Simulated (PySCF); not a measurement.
Gas-phase reaction: 3 C3H6 (cyclic) = C4H6 (butadiene) + CH3C(CH3)2CH3

Energies from PySCF, thermal terms from the rigid-rotor harmonic-oscillator model, ideal gas at 1 bar. 'Table' is the NASA 1993 thermochemical table (part measured, part estimated). † marks an energy on the PBE0/def2-TZVP geometry and frequencies; other levels use their own. All species are closed-shell singlets. B3LYP is the form with VWN-RPA correlation. For this reaction the table lies outside the span of B3LYP, M06-2X, MP2, r2SCAN, ωB97M-V, ωB97X-V in their largest bases here; which side is off was not settled. The harmonic model lacks anharmonicity and excited electronic states, which grow with temperature; levels with a mode under 35 cm⁻¹ are left out. Internal rotation in C4H6 (butadiene), CH3C(CH3)2CH3 is treated as a harmonic vibration of one conformer, which makes the entropy rough. The table's entry may be an old estimate for CH3C(CH3)2CH3 (not checked at source).

| level | ΔH°(298 K), kJ | minus table | ΔG°(600 K), kJ |
|---|---|---|---|
| table | -216.9 | - | -143.6 |
| B3LYP/def2-TZVP† | -201.2 | 15.7 | -126.9 |
| PBE/def2-SVP | -176.1 | 40.8 | -100.6 |
| PBE0/def2-TZVP | -168.4 | 48.5 | -94.1 |
| r2SCAN/def2-TZVP† | -196.5 | 20.4 | -122.1 |
| LDA/def2-TZVP† | -189.8 | 27.1 | -115.5 |
